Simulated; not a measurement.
Final geometry of a nanostructure in its periodic cell:

```xyz
18
Lattice="5.574 0.000 0.000 0.000 3.941 0.000 0.000 0.000 29.800" Properties=species:S:1:pos:R:3 pbc="T T T"
Ba     0.133     0.000     7.070
O      2.533     0.000     7.362
Ba     2.845     1.971     8.917
O      0.012     1.971     8.712
Ba     0.086     0.000    10.982
O      2.689     0.000    11.101
Ba     2.838     1.971    12.923
O      0.011     1.971    12.858
Ba     0.067     0.000    14.900
O      2.722     0.000    14.900
Ba     2.838     1.971    16.877
O      0.011     1.971    16.942
Ba     0.086     0.000    18.818
O      2.689     0.000    18.699
Ba     2.845     1.971    20.883
O      0.012     1.971    21.088
Ba     0.133     0.000    22.730
O      2.533     0.000    22.438
```

k-points: Γ-centred 5×7×1 mesh; occupations: Fermi-Dirac, 0.020 eV; spin polarisation not allowed. Spin-orbit coupling is left out.

 The relaxation kept the symmetry of its start, so a lower minimum of less symmetry isn't excluded. The in-plane lattice is held at the bulk value. The smallest surface cell admits no reconstruction.

**Question.** Is it metallic, and what gap does PBE run with an electronic-structure code give?

**Answer.** 
- electronic character: not metallic
- Kohn-Sham band gap: 1.62 eV
- character of the gap on the mesh and a band path of the cell's zone: indirect
- k-point of the valence-band top (reciprocal lattice units): (0.000, -0.500, 0.000)
- k-point of the conduction-band bottom (reciprocal lattice units): (0.000, 0.000, 0.000)
- weight of the highest filled level on the outer atoms: 0.60
- weight of the lowest empty level on the outer atoms: 0.93
- electron mass at the zone centre: 0.98 mₑ along the first reciprocal vector, 0.76 mₑ along the second reciprocal vector
